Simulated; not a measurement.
Band structure of a (100) slab of Ti3InN (parent structure as set up here; 10 atoms in the cell).

```
InTi3N
1.0
    4.11897     0.00000     0.00000
    0.00000     4.11897     0.00000
    0.00000     0.00000    18.17840
Ti In N
6 2 2
Direct
  0.50829   0.46121   0.44832
  0.51304   0.01493   0.33006
  0.02189   0.51674   0.33021
  0.48181   0.50853   0.67205
  0.52728   0.99195   0.55011
  0.97927   0.49574   0.55872
  0.99171   0.00915   0.44227
  0.99164   0.98746   0.66898
  0.49531   0.51196   0.32654
  0.48976   0.50233   0.55943
```

Method: PBE (plane waves, PAW).

Settings: kpoints.mp_grid.grid = 5 5 1; hamiltonian.xc = pbe; hamiltonian.pseudopotentials = {kind: paw} (the program's default PAW files); scf.occupations.method = methfessel_paxton; scf.occupations.width = 0.0073 Ry; kpoints.band_path.path = [[0.5, 0.5, 0.0], [0.0, 0.0, 0.0], [0.0, 0.5, 0.0], [0.5, 0.5, 0.0]]; kpoints.band_path.npoints = 10.

The starting cell was generated: these elements placed on a structure prototype, without a prior relaxation; it need not be a known phase or ordering of this composition. The slab is cut from that crystal, and its faces are unrelaxed. Its atoms were displaced at random. Spin polarisation is off, so a magnetic state, if there is one, cannot be reached. The two faces of this cut differ, and no dipole correction was used.

Levels in eV from the Fermi level, bands 51 to 58:
```json
[
 {"point": "M", "51": "-0.16", "52": "-0.10", "53": "0.04", "54": "0.11", "55": "0.13", "56": "0.17", "57": "0.23", "58": "0.32"},
 {"point": "Γ", "51": "-1.26", "52": "-1.05", "53": "-0.97", "54": "-0.45", "55": "-0.16", "56": "-0.01", "57": "0.67", "58": "0.80"},
 {"point": "X", "51": "-1.01", "52": "-0.80", "53": "-0.22", "54": "-0.03", "55": "0.13", "56": "0.24", "57": "0.25", "58": "0.58"}
]
```

Bands cross the Fermi level along this path, so the cell is metallic at this level.

Keys are those of the program.
